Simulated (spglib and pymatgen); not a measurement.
# Cs$_{2}$WCl$_{6}$ in Fm-3m

Space group Fm-3m (No. 225); a = b = c = 10.379 Å, α = β = γ = 90.00°

```csv
atom,site,symmetry,x,y,z
Cs,8c,-43m,0.2500,0.2500,0.2500
W,4a,m-3m,0.0000,0.0000,0.0000
Cl,24e,4m.m,0.0000,0.0000,0.2303
```

Q: Do the factor-group analysis of the Γ-point phonons.

A: Point group m-3m, 9 atoms in the primitive cell, 27 modes. Γ = A1g + Eg + T1g + 2T2g + 4T1u + T2u. Acoustic: T1u. IR active: 3T1u. Raman active: A1g + Eg + 2T2g. Silent: T1g + T2u. (Labels as in phonopy's character tables, standard setting.)

Structure: Materials Project mp-30234, relaxed with DFT. Worked out with spglib and pymatgen to 0.01 Å.
